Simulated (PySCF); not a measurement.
Gas-phase reaction: ZrBr4 + 2 Cl2 = ZrCl4 + 2 Br2

Energies from PySCF (xtb for GFN2), thermal terms from the rigid-rotor harmonic-oscillator model, ideal gas at 1 bar. † marks an energy on the PBE0/def2-TZVP geometry and frequencies; other levels use their own. MP2 and CCSD(T) freeze the core. All species are closed-shell singlets. Zr: scalar-relativistic def2 core potential, no spin-orbit coupling. Br: all electrons, no relativistic terms. MP2 isn't extrapolated to the basis-set limit; its ΔH°(298 K) is -172.5 kJ in def2-SVP and -137.9 kJ in def2-TZVPP. CCSD(T) isn't extrapolated to the basis-set limit. The harmonic model lacks anharmonicity and excited electronic states, which grow with temperature; levels with a mode under 35 cm⁻¹ are left out. Soft modes under 120 cm⁻¹ make the harmonic entropy rough for ZrBr4, ZrCl4.

| level | ΔE electronic, kJ | ΔH°(298 K), kJ | ΔS°(298 K), J/K | ΔG°(800 K), kJ |
|---|---|---|---|---|
| BLYP/def2-TZVP† | -170 | -171 | -1 | -170 |
| CCSD(T)/def2-SVP† | -183 | -183 | -1 | -182 |
| GFN2-xTB | -73 | -74 | 0 | -74 |
| MP2/def2-TZVPP† | -138 | -138 | -1 | -137 |
| PBE/def2-TZVP† | -158 | -158 | -1 | -157 |
| r2SCAN/def2-TZVP† | -160 | -160 | -1 | -159 |
ΔH° is lowest at CCSD(T)/def2-SVP† and highest at GFN2-xTB. No reference value is set beside these.
